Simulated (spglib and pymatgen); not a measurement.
# CaH₂ in Pnma

Space group Pnma (No. 62); a = 5.899 Å, b = 3.568 Å, c = 6.775 Å, α = β = γ = 90.00°

```csv
atom,site,symmetry,x,y,z
Ca,4c,.m.,0.2395,0.2500,0.8892
H,4c,.m.,0.4741,0.2500,0.1771
H,4c,.m.,0.1445,0.7500,0.0725
```

**Question.** Decompose the zone-centre vibrations into irreducible representations and say which are IR or Raman active.

**Answer.** Point group mmm, 12 atoms in the primitive cell, 36 modes. Γ = 6Ag + 3B1g + 6B2g + 3B3g + 3Au + 6B1u + 3B2u + 6B3u. Acoustic: B1u + B2u + B3u. IR active: 5B1u + 2B2u + 5B3u. Raman active: 6Ag + 3B1g + 6B2g + 3B3g. Silent: 3Au. (Labels as in phonopy's character tables, standard setting.)

Coordinates from mp-23713 of the Materials Project (computed, not measured). (spglib and pymatgen; tolerance 0.01 Å.)
